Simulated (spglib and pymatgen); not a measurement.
Space group I-4 (No. 82); a = b = 6.3615 Å, c = 12.6057 Å, α = β = γ = 90.00°

```tsv
atom	site	symmetry	x	y	z
Cd	2a	-4..	0.0000	0.0000	0.0000
In	2b	-4..	0.0000	0.0000	0.5000
In	2d	-4..	0.5000	0.0000	0.2500
Te	8g	1	0.2270	0.2678	0.3639
```

In the conventional cell, repeated periodically, the In atom at (0.5000, 0.0000, 0.2500) of the first cell is removed; no atom relaxes.

Question: What space group results, and how do the sites split?

Answer: Tetragonal, point group -4 (order 4, from 4), Pearson symbol tP13. (No energy is implied.) Sites in one of the equivalent settings:

Space group P-4 (No. 81); a = 6.362 Å, b = 6.362 Å, c = 12.606 Å, α = 90.00°, β = 90.00°, γ = 90.00°

| atom | site | symmetry | x | y | z |
|---|---|---|---|---|---|
| Cd | 2g | 2.. | 0.0000 | 0.5000 | 0.2500 |
| In | 2g | 2.. | 0.5000 | 0.0000 | 0.2500 |
| Te | 4h | 1 | 0.7270 | 0.2678 | 0.1139 |
| In | 1d | -4.. | 0.5000 | 0.5000 | 0.5000 |
| Te | 4h | 1 | 0.2322 | 0.2270 | 0.3861 |

Coordinates from mp-21374 of the Materials Project (computed, not measured). Analysis: spglib and pymatgen, 0.01 Å.
